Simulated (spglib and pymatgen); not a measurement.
Space group P4/mmm (No. 123); a = 4.7134 Å, b = 4.7134 Å, c = 9.3368 Å, α = 90.00°, β = 90.00°, γ = 90.00°

```
atom  site  symmetry       x       y       z
----  ----  --------  ------  ------  ------
La      1a     4/mmm  0.0000  0.0000  0.0000
Y       1b     4/mmm  0.0000  0.0000  0.5000
In      1c     4/mmm  0.5000  0.5000  0.0000
In      1d     4/mmm  0.5000  0.5000  0.5000
In      4i      2mm.  0.0000  0.5000  0.2571
```

Task: Which lines does a powder of this crystal give with Co Kα radiation (λ = 1.79026 Å)?

Result: Simulated powder pattern, Co Kα, λ = 1.79026 Å (kinematic, ideal powder, no thermal factors, no anomalous dispersion; the 30 strongest lines at most, above 1 %, up to 2θ = 90°):

| 2θ (°) | d (Å) | I/Imax (%) | hkl |
|---|---|---|---|
| 38.54 | 2.713 | 100 | (112) |
| 44.65 | 2.357 | 33 | (200) |
| 45.10 | 2.334 | 16 | (004) |
| 64.98 | 1.666 | 11 | (220) |
| 65.33 | 1.658 | 21 | (204) |
| 78.16 | 1.420 | 26 | (312) |
| 78.82 | 1.410 | 12 | (116) |
| 82.60 | 1.356 | 11 | (224) |

Coordinates from mp-1222965 of the Materials Project (computed, not measured). By spglib and pymatgen, symprec 0.01 Å.
